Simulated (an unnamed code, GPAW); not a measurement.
# STM contrast on 1T-IrSeTe under 2H-NbSTe, AA', part 2 of 3

Aim: Tersoff-Hamann images of 1T-IrSeTe under 2H-NbSTe, AA' at several biases.

GPAW 26.7.0 and the unnamed code; unnamed-code plane waves; layer without images along its normal, relaxation of atoms and in-plane cell, with D3(BJ) dispersion; PAW set soft_1 (the session's first sound run).

So far. Step 2 (Relaxing the atoms): The relaxation lowered the energy of the cell by 0.188 eV.

## 3. The slab's potential

With the geometry fixed, the planar mean of the potential gives the vacuum level on each side.

This step: GPAW, PAW setups; slab in vacuum (GPAW 26.7.0).

The cell differs from the one that the last finished run ended in (c 42.864 → 27.367 Å).

run.py

```python
import json
import numpy as np
from ase import Atoms
from ase.dft.stm import STM
from gpaw import GPAW, PW

slab = Atoms(
    ['Te', 'Ir', 'Se', 'Te', 'Nb', 'S'],
    positions=[
        [1.78348, 1.02969, 9.00000],
        [-0.00000, -0.00000, 10.76108],
        [0.00000, 2.05938, 12.06691],
        [-0.00000, -0.00000, 15.06375],
        [0.00000, 2.05938, 16.99820],
        [-0.00000, -0.00000, 18.36670]],
    cell=[[3.56695, 0.0, -0.0], [-1.78348, 3.08907, -0.0], [-0.0, -0.0, 27.3667]],
    pbc=[True, True, False])

slab.calc = GPAW(mode=PW(400), xc='PBE', kpts={'size': (9, 9, 1), 'gamma': True},
                 occupations={'name': 'fermi-dirac', 'width': 0.05}, nbands='160%',
                 convergence={'density': 1e-05}, maxiter=200,
                 poissonsolver={'dipolelayer': 'xy'},
                 symmetry={'tolerance': 1e-3}, txt='slab.txt')
result = {}
energy = slab.get_potential_energy()
fermi = slab.calc.get_fermi_level()
v = slab.calc.get_electrostatic_potential().mean((0, 1)) - fermi
n = slab.calc.get_pseudo_density().mean((0, 1))
L = slab.cell[2, 2]
z = np.arange(len(v)) * L / len(v)
low, high = slab.positions[:, 2].min(), slab.positions[:, 2].max()
below, above = np.interp([low - 6.8, high + 6.8], z, v)
slopes = [np.interp(x, z, np.gradient(v, z)) for x in (low - 6.8, high + 6.8)]
eps = np.array([[slab.calc.get_eigenvalues(k, s) for k in range(len(slab.calc.get_ibz_k_points()))]
                for s in range(slab.calc.get_number_of_spins())]) - fermi
top, bottom = eps[eps < 0].max(), eps[eps > 0].min()
dipole = slab.get_dipole_moment()[2]
print(f'energy {energy:.4f} eV, Fermi level {fermi:.4f} eV, dipole {dipole:.5f} e A')
print(f'potential 6.8 A off the faces, from the Fermi level: lower {below:.4f} eV, upper {above:.4f} eV')
print(f'slope of the potential there: lower {slopes[0]:.5f}, upper {slopes[1]:.5f} eV/A')
print(f'nearest levels on the mesh: {top:.4f} and {bottom:.4f} eV')
print('magnetic moment', round(slab.get_magnetic_moment(), 3))
result.update(energy=energy, fermi=fermi, dipole=dipole, below=below, above=above, slopes=slopes, edges=[top, bottom],
              z=z.tolist(), v=v.tolist(), n=n.tolist(), positions=slab.positions.tolist(),
              forces=slab.get_forces(apply_constraint=False).tolist(), moments=slab.get_magnetic_moments().tolist())

# Images need the states of the whole zone, up to time reversal
slab.calc = slab.calc.fixed_density(symmetry={'point_group': False}, txt='states.txt', nbands='250%',
                                    convergence={'bands': 'CBM+1.8'})
stm = STM(slab)
result['stm'] = []
for bias in [-2.0, -1.0, 1.5]:
    height = high + 3.5
    current = stm.get_averaged_current(bias, height)
    x, y, h = stm.scan(bias, current)
    i, f = divmod(height / L * stm.ldos.shape[2], 1)
    I = abs((1 - f) * stm.ldos[:, :, int(i)] + f * stm.ldos[:, :, int(i) + 1])
    print(f'bias {bias} V: mean current at 3.5 A {current:.4e}, corrugation {np.ptp(h):.4f} A')
    result['stm'].append(dict(bias=bias, current=current, h=(h - high).tolist(), I=I.tolist()))
json.dump(result, open('result.json', 'w'))
```

Started as:

```sh
$ OMP_NUM_THREADS=1 OPENBLAS_NUM_THREADS=1 python run.py
```

Output:

```text
energy -36.2049 eV, Fermi level 0.7569 eV, dipole -0.05976 e A
potential 6.8 A off the faces, from the Fermi level: lower 4.5737 eV, upper 5.5429 eV
slope of the potential there: lower 0.00004, upper -0.00006 eV/A
nearest levels on the mesh: -0.0290 and 0.0120 eV
magnetic moment 0.0
bias -2.0 V: mean current at 3.5 A 8.7120e-06, corrugation 0.5135 A
bias -1.0 V: mean current at 3.5 A 3.2025e-06, corrugation 0.5015 A
bias 1.5 V: mean current at 3.5 A 1.5068e-05, corrugation 0.2696 A
```

Numbers from this step:

| Property | Result |
| --- | --- |
| dipole along the normal | -0.05976 e·Å |
| levels nearest the Fermi level on the mesh | -0.02895, 0.01204 eV from the Fermi level |
| upper work function | 5.543 eV |
| lower work function | 4.574 eV |
| corrugation -2 | 0.5135 Å |
| corrugation -1 | 0.5015 Å |
| corrugation 1.5 | 0.2696 Å |

The electrostatic potential energy of an electron (without an applied field's), less the Fermi level, planar mean oscillates, so the rows of the table below give means over windows of 1 Å about each position, cut where the curve ends. Its maxima inside the range that stand out by 2 % of the span (Å: eV): 9.9: -4.65, 11.4: -9.11, 13.5: 3.42, 16.0: -3.18, 17.7: -7.17. Its minima: 9.0: -20.8, 10.8: -16.8, 12.1: -17.9, 15.1: -20.1, 17.0: -17.4, 18.4: -14.6.

Table of electrostatic potential energy of an electron (without an applied field's), less the Fermi level, planar mean by z; means over each step:

z (Å), electrostatic potential energy of an electron (without an applied field's), less the Fermi level, planar mean (eV) and a bar from the least value:
```
        0        4.8 #############################
        1        4.6 #############################
        2        4.6 #############################
        3        4.6 #############################
        4        4.6 #############################
        5        4.6 #############################
        6        4.6 #############################
        7        4.2 ############################
        8       -0.6 ######################
        9      -16.3 
       10       -7.5 ############
       11      -13.4 ####
       12      -13.6 ####
       13        0.5 #######################
       14        0.4 #######################
       15      -15.5 #
       16       -5.6 ###############
       17      -14.1 ###
       18      -10.5 ########
       19       -1.6 ####################
       20        5.2 ##############################
       21        5.5 ##############################
       22        5.5 ##############################
       23        5.5 ##############################
       24        5.5 ##############################
       25        5.5 ##############################
       26        5.5 ##############################
       27        5.5 ##############################
```

The pseudo valence density, planar mean oscillates, so the rows of the table below give means over windows of 1 Å about each position, cut where the curve ends. Its maxima inside the range that stand out by 2 % of the span (Å: e/Å³): 8.6: 0.287, 10.7: 1.37, 12.4: 0.334, 14.5: 0.294, 15.6: 0.354, 17.1: 1.07. Its minima: 9.0: 0.0985, 12.2: 0.237, 13.5: 0.0708, 15.0: 0.118, 16.0: 0.310.

Table of pseudo valence density, planar mean by z; means over each step:

| z (Å) | pseudo valence density, planar mean (e/Å³) |
| --- | --- |
| 5 | 6.4e-5 |
| 6 | 1.0e-3 |
| 7 | 0.0153 |
| 8 | 0.160 |
| 9 | 0.215 |
| 10 | 0.521 |
| 11 | 1.01 |
| 12 | 0.359 |
| 13 | 0.168 |
| 14 | 0.156 |
| 15 | 0.211 |
| 16 | 0.355 |
| 17 | 0.852 |
| 18 | 0.445 |
| 19 | 0.226 |
| 20 | 0.0209 |
| 21 | 8.4e-4 |
| 22 | 3.6e-5 |

Tip height over the top atom over a1 and a2. Sample bias -2 V, constant current at the mean current 3.5 Å over the top atom.

Values in Å, 12 rows by 16 columns, each cell a mean:
```
3.69 3.67 3.63 3.59 3.52 3.44 3.38 3.34 3.35 3.40 3.47 3.55 3.61 3.64 3.68 3.69
3.65 3.63 3.59 3.52 3.44 3.37 3.31 3.30 3.34 3.41 3.48 3.56 3.61 3.64 3.66 3.66
3.59 3.55 3.48 3.41 3.33 3.26 3.23 3.25 3.34 3.41 3.48 3.55 3.59 3.61 3.62 3.61
3.51 3.45 3.39 3.32 3.25 3.20 3.20 3.25 3.34 3.40 3.46 3.52 3.55 3.57 3.57 3.55
3.41 3.37 3.32 3.26 3.23 3.22 3.24 3.29 3.35 3.39 3.43 3.46 3.48 3.48 3.47 3.45
3.37 3.35 3.33 3.31 3.30 3.31 3.32 3.34 3.36 3.39 3.41 3.42 3.42 3.42 3.41 3.40
3.40 3.40 3.41 3.42 3.41 3.41 3.40 3.39 3.39 3.39 3.38 3.38 3.38 3.38 3.39 3.39
3.47 3.49 3.50 3.51 3.50 3.48 3.45 3.43 3.40 3.38 3.37 3.37 3.38 3.39 3.42 3.44
3.58 3.60 3.60 3.60 3.58 3.55 3.50 3.45 3.41 3.38 3.37 3.38 3.41 3.45 3.50 3.55
3.63 3.64 3.64 3.63 3.61 3.57 3.52 3.45 3.41 3.38 3.39 3.41 3.46 3.52 3.57 3.61
3.68 3.69 3.67 3.64 3.61 3.56 3.49 3.43 3.39 3.39 3.42 3.47 3.54 3.59 3.63 3.66
3.70 3.69 3.67 3.63 3.59 3.53 3.45 3.40 3.37 3.39 3.44 3.51 3.58 3.63 3.66 3.69
```
Columns: a1 from 0 to 0.944; rows upwards: a2 from 0 to 0.944.

Local density of states summed over the bias window over a1 and a2. Sample bias -2 V, constant height 3.5 Å over the top atom.

Values in units of 1e-5 arbitrary, 12 rows by 16 columns, each cell a mean:
```
1.6 1.5 1.3 1.1 0.9 0.8 0.6 0.6 0.6 0.7 0.8 1.0 1.2 1.4 1.6 1.6
1.4 1.3 1.1 0.9 0.8 0.6 0.5 0.5 0.6 0.7 0.8 1.0 1.2 1.4 1.5 1.5
1.1 1.0 0.8 0.7 0.6 0.5 0.4 0.5 0.6 0.7 0.8 1.0 1.1 1.2 1.3 1.2
0.9 0.8 0.6 0.5 0.5 0.4 0.4 0.5 0.6 0.7 0.8 0.9 1.0 1.1 1.1 1.0
0.7 0.6 0.5 0.5 0.4 0.4 0.5 0.5 0.6 0.7 0.7 0.8 0.8 0.8 0.8 0.8
0.6 0.6 0.5 0.5 0.5 0.5 0.5 0.6 0.6 0.6 0.7 0.7 0.7 0.7 0.7 0.7
0.7 0.7 0.7 0.7 0.7 0.7 0.7 0.7 0.6 0.6 0.6 0.6 0.6 0.6 0.6 0.7
0.8 0.9 0.9 0.9 0.9 0.8 0.8 0.7 0.7 0.6 0.6 0.6 0.6 0.7 0.7 0.8
1.1 1.2 1.2 1.2 1.1 1.0 0.9 0.8 0.7 0.6 0.6 0.6 0.7 0.8 0.9 1.0
1.4 1.4 1.4 1.3 1.2 1.1 0.9 0.8 0.7 0.6 0.6 0.7 0.8 0.9 1.1 1.2
1.6 1.6 1.5 1.4 1.2 1.0 0.9 0.7 0.7 0.6 0.7 0.8 1.0 1.2 1.3 1.5
1.7 1.6 1.5 1.3 1.1 0.9 0.8 0.7 0.6 0.7 0.8 0.9 1.1 1.3 1.5 1.6
```
Columns: a1 from 0 to 0.944; rows upwards: a2 from 0 to 0.944.

Tip height over the top atom over a1 and a2. Sample bias -1 V, constant current at the mean current 3.5 Å over the top atom.

Ten even steps from '_' (3.17 Å) to '@' (3.68 Å):
```
@@@@@@%%##**++==----==++**##%%@@@@@@
@@@@%%##**++==--::--==++**##%%@@@@@@
@@%%##**++==::....::==++**##%%@@@@@@
%%##**++==::..__..::==++**##%%%%%%%%
##**++==::..____..::==++**##%%%%%%%%
**++==::..______..::==++**##########
++==--..________..--==++****####****
==--::..........::--==++++******++++
==----::::::::----====++++++++++++==
====================++++++++++++++==
++++++++++++++++++++++++++++++++++++
****************++++++++++++++++++**
##############****++++++++++++****##
%%%%%%%%%%%%####**++++++++++**####%%
@@@@@@@@%%%%####**++++++++**####%%%%
@@@@@@@@%%%%##**++++++++++**##%%%%@@
@@@@@@@@%%%%##**++====++**##%%%%@@@@
@@@@@@@@%%##**++======++**##%%@@@@@@
```
Columns: a1 from 0 to 0.944; rows upwards: a2 from 0 to 0.944.

Local density of states summed over the bias window over a1 and a2. Sample bias -1 V, constant height 3.5 Å over the top atom.

Ten even steps from '_' (1.36 × 1e-6 arbitrary) to '@' (5.63 × 1e-6 arbitrary):
```
@@@@%%##++==--::::::::--==++##%%@@@@
@@%%##++==--::......::--==++##%%@@@@
%%##++==--::........::--==++##%%%%%%
**++==--::..______..::--==++**######
++==--::..________..::--==++********
==--::..__________..::--====++++++==
--::....________....::--============
::::....______....::::----======----
::::............::::::------------::
::::::::::::::::::::--------------::
------------------------------------
================------------------==
++++++++++++======------------======
**######****++====----------====++**
%%%%%%%%##**++====--------====++**##
@@@@@@%%##**++==----------==++**##%%
@@@@@@%%##**====--::::--====**##%%@@
@@@@@@%%**++==--::::::--==++**%%@@@@
```
Columns: a1 from 0 to 0.944; rows upwards: a2 from 0 to 0.944.

Tip height over the top atom over a1 and a2. Sample bias 1.5 V, constant current at the mean current 3.5 Å over the top atom.

Values in Å, 12 rows by 16 columns, each cell a mean:
```
3.62 3.61 3.59 3.56 3.52 3.47 3.44 3.43 3.43 3.45 3.49 3.53 3.57 3.60 3.61 3.62
3.60 3.58 3.56 3.52 3.47 3.43 3.41 3.41 3.42 3.45 3.50 3.54 3.57 3.59 3.60 3.61
3.56 3.53 3.50 3.45 3.42 3.39 3.38 3.39 3.42 3.45 3.50 3.53 3.56 3.57 3.57 3.57
3.50 3.48 3.44 3.41 3.39 3.37 3.37 3.39 3.42 3.45 3.48 3.51 3.53 3.54 3.54 3.53
3.45 3.43 3.41 3.40 3.38 3.38 3.39 3.40 3.43 3.44 3.46 3.48 3.49 3.49 3.48 3.47
3.44 3.43 3.42 3.41 3.40 3.41 3.41 3.42 3.44 3.44 3.45 3.45 3.45 3.45 3.45 3.45
3.45 3.45 3.45 3.46 3.45 3.45 3.45 3.45 3.44 3.44 3.43 3.43 3.43 3.43 3.44 3.45
3.48 3.50 3.51 3.51 3.50 3.49 3.47 3.46 3.44 3.43 3.42 3.42 3.42 3.44 3.45 3.47
3.55 3.56 3.57 3.56 3.55 3.52 3.50 3.47 3.44 3.43 3.42 3.43 3.44 3.47 3.50 3.52
3.59 3.60 3.59 3.58 3.57 3.54 3.51 3.47 3.44 3.43 3.43 3.45 3.48 3.51 3.54 3.57
3.62 3.62 3.61 3.59 3.57 3.53 3.49 3.46 3.44 3.44 3.46 3.48 3.52 3.56 3.58 3.60
3.63 3.63 3.61 3.59 3.55 3.51 3.47 3.45 3.44 3.45 3.47 3.51 3.55 3.58 3.61 3.62
```
Columns: a1 from 0 to 0.944; rows upwards: a2 from 0 to 0.944.

Local density of states summed over the bias window over a1 and a2. Sample bias 1.5 V, constant height 3.5 Å over the top atom.

Ten even steps from '0' (1.16 × 1e-5 arbitrary) to '9' (2.11 × 1e-5 arbitrary):
```
998754211112457899
887543111113457889
775432100123457788
654321000123456676
443210000123445555
321100000112344444
211000000112333333
211000001122222222
111111111122222222
211222112221111122
223333222211111122
344444332211111223
455554432211112234
677765432211122345
788765432211223456
898875432222234578
999865432222345689
998764322122346789
```
Columns: a1 from 0 to 0.944; rows upwards: a2 from 0 to 0.944.

Force by atom:

| atom | x (eV/Å) | y (eV/Å) | z (eV/Å) | size |
| --- | --- | --- | --- | --- |
| Te1 | 0.000 | 0.000 | -0.050 | 0.050 |
| Ir2 | 0.000 | 0.000 | -0.167 | 0.167 |
| Se3 | 0.000 | 0.000 | -0.010 | 0.010 |
| Te4 | 0.000 | 0.000 | 0.104 | 0.104 |
| Nb5 | 0.000 | 0.000 | 0.055 | 0.055 |
| S6 | 0.000 | 0.000 | 0.068 | 0.068 |

The potential is flat to 6.5e-5 eV/Å where it is read, so the vacuum is wide enough. The geometry is the other program's minimum (found with a dispersion term); here the largest force on a free atom is 0.17 eV/Å.

[end of part 2 of 3]

[Logs are printed without paths, hosts, clocks, repeated set-up lines and the standing remarks that a program may print on its own settings, such as how far it seeks lower states.]

[Hosts, paths, dates, database ids (printed as entryN), source tags and the programs' standing remarks are cut or masked in the printed files.]
